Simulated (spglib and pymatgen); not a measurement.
Space group P6₃ (No. 173); a = b = 10.1644 Å, c = 6.1294 Å, α = β = 90.00°, γ = 120.00°

| atom | site | symmetry | x | y | z |
|---|---|---|---|---|---|
| Nd | 6c | 1 | 0.3572 | 0.1379 | 0.2609 |
| Cu | 2a | 3.. | 0.0000 | 0.0000 | 0.2017 |
| Sn | 2b | 3.. | 0.3333 | 0.6667 | 0.3330 |
| S | 6c | 1 | 0.5717 | 0.0877 | 0.0054 |
| S | 6c | 1 | 0.1536 | 0.2546 | 0.2180 |
| S | 2b | 3.. | 0.6667 | 0.3333 | 0.4444 |

Compute the powder pattern for Cu Kα radiation (λ = 1.54184 Å).

Simulated powder pattern, Cu Kα, λ = 1.54184 Å (kinematic, ideal powder, no thermal factors, no anomalous dispersion; the 30 strongest lines at most, above 1 %, up to 2θ = 90°):

| 2θ (°) | d (Å) | I/Imax (%) | hkl |
|---|---|---|---|
| 17.63 | 5.030 | 7.9 | (1 0 -1 1) |
| 20.18 | 4.401 | 17 | (2 0 -2 0) |
| 22.73 | 3.912 | 16 | (1 1 -2 1) |
| 24.91 | 3.575 | 100 | (2 0 -2 1) |
| 26.80 | 3.327 | 13 | (2 1 -3 0)+(1 2 -3 0) |
| 29.14 | 3.065 | 24 | (0002) |
| 30.57 | 2.924 | 6.3 | (2 1 -3 1)+(1 2 -3 1) |
| 30.90 | 2.894 | 16 | (1 0 -1 2) |
| 33.87 | 2.647 | 13 | (3 0 -3 1) |
| 35.32 | 2.541 | 54 | (2 2 -4 0) |
| 35.70 | 2.515 | 24 | (2 0 -2 2) |
| 36.81 | 2.441 | 19 | (3 1 -4 0)+(1 3 -4 0) |
| 39.74 | 2.268 | 16 | (1 3 -4 1)+(3 1 -4 1) |
| 40.00 | 2.254 | 25 | (2 1 -3 2)+(1 2 -3 2) |
| 43.70 | 2.071 | 14 | (4 0 -4 1) |
| 46.42 | 1.956 | 26 | (2 2 -4 2) |
| 47.40 | 1.918 | 6.4 | (2 3 -5 1)+(3 2 -5 1) |
| 47.62 | 1.910 | 14 | (3 1 -4 2)+(1 3 -4 2) |
| 49.16 | 1.853 | 18 | (2 0 -2 3) |
| 49.74 | 1.833 | 15 | (4 1 -5 1)+(1 4 -5 1) |
| 56.35 | 1.633 | 7.1 | (3 3 -6 1) |
| 57.40 | 1.605 | 10 | (2 4 -6 1)+(4 2 -6 1) |
| 58.37 | 1.581 | 5.4 | (1 5 -6 0)+(5 1 -6 0) |
| 58.95 | 1.567 | 7.5 | (1 3 -4 3)+(3 1 -4 3) |
| 66.55 | 1.405 | 12 | (1 5 -6 2)+(5 1 -6 2) |
| 66.85 | 1.399 | 5.9 | (4 1 -5 3)+(1 4 -5 3) |
| 72.02 | 1.311 | 7.1 | (6 1 -7 1)+(1 6 -7 1) |
| 72.19 | 1.309 | 6.8 | (4 3 -7 2)+(3 4 -7 2) |
| 72.88 | 1.298 | 5.6 | (3 1 -4 4)+(1 3 -4 4) |
| 88.95 | 1.100 | 5.4 | (1 5 -6 4)+(8 0 -8 0) |

Structure: Materials Project mp-560300, relaxed with DFT. Worked out with spglib and pymatgen to 0.01 Å.
